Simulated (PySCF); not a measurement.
Gas-phase reaction: SiHCl2 = SiH + Cl2

Method: PySCF energies (xtb for GFN2) plus ideal-gas RRHO corrections (1 bar). † marks an energy on the PBE0/def2-TZVP geometry and frequencies; other levels use their own. Open shells (unrestricted): SiHCl2 (multiplicity 2), SiH (multiplicity 2); the rest are closed-shell singlets. GFN2 has no spin-polarisation term. Spin-orbit splitting is ignored; it lowers the true energy and changes the entropy of SiH. B3LYP is the form with VWN-RPA correlation. SiHCl2: computed as isolated molecules; such fragments, hydroxides, amides, oligomers or adducts are transient or little studied in the gas.

| level | ΔH°(298 K), kJ |
|---|---|
| B3LYP/def2-TZVP† | 502 |
| BLYP/def2-TZVP† | 483 |
| GFN2-xTB | … |
| PBE/def2-TZVP† | 513 |
| r2SCAN/def2-TZVP† | … |
| ωB97X-V/def2-TZVP† | … |

What belongs in the gaps?


- GFN2-xTB, ΔH°(298 K), kJ: 453
- r2SCAN/def2-TZVP†, ΔH°(298 K), kJ: 552
- ωB97X-V/def2-TZVP†, ΔH°(298 K), kJ: 529
